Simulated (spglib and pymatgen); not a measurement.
```cif
data_Fe2Se8V4
_chemical_formula_sum 'V4 Fe2 Se8'
_space_group_name_H-M_alt 'C2/m'
_space_group_IT_number 12
_space_group_name_Hall '-C 2y'
_cell_length_a 13.21775
_cell_length_b 3.35575
_cell_length_c 6.18588
_cell_angle_alpha 90.000
_cell_angle_beta 116.421
_cell_angle_gamma 90.000
loop_
_atom_site_label
_atom_site_type_symbol
_atom_site_symmetry_multiplicity
_atom_site_Wyckoff_symbol
_atom_site_fract_x
_atom_site_fract_y
_atom_site_fract_z
_atom_site_occupancy
V1 V 4 i 0.25500 0.00000 0.31540 1
Fe1 Fe 2 a 0.00000 0.00000 0.00000 1
Se1 Se 4 i 0.10498 0.00000 0.44318 1
Se2 Se 4 i 0.36041 0.00000 0.02504 1
```

### Question
Compute the powder pattern for neutron radiation (λ = 1.5401 Å).

### Answer
Simulated powder pattern, neutron, λ = 1.5401 Å (kinematic, ideal powder, no thermal factors, coherent scattering alone; the 30 strongest lines at most, above 1 %, up to 2θ = 90°):

```tsv
2θ (°)	d (Å)	I/Imax (%)	hkl
14.95	5.919	24	(200)
15.98	5.540	18	(001)
27.60	3.229	16	(110)
30.17	2.959	20	(400)
32.28	2.770	58	(002)
33.75	2.653	23	(111)
34.09	2.627	100	(-3 1 1)
35.06	2.556	21	(310)
41.13	2.192	18	(-6 0 1)
41.65	2.166	16	(202)
42.98	2.102	25	(311)
43.54	2.076	31	(-5 1 1)
52.01	1.756	61	(-3 1 3)
54.64	1.678	28	(020)
55.43	1.656	22	(312)
55.67	1.649	36	(511)
55.86	1.644	18	(-8 0 2)
55.94	1.642	14	(601)
62.40	1.486	16	(-6 0 4)
64.90	1.435	36	(022)
69.87	1.345	21	(-9 1 2)
70.61	1.332	15	(-6 2 1)
70.98	1.326	15	(222)+(313)
81.95	1.174	21	(-8 2 2)
82.02	1.174	17	(621)
84.62	1.144	44	(-3 1 5)+(513)
86.91	1.120	15	(-11 1 3)
87.59	1.113	21	(-6 2 4)
87.88	1.110	15	(820)
89.60	1.093	15	(314)
```

Coordinates from mp-1025182 of the Materials Project (computed, not measured). Analysis: spglib and pymatgen, 0.01 Å.
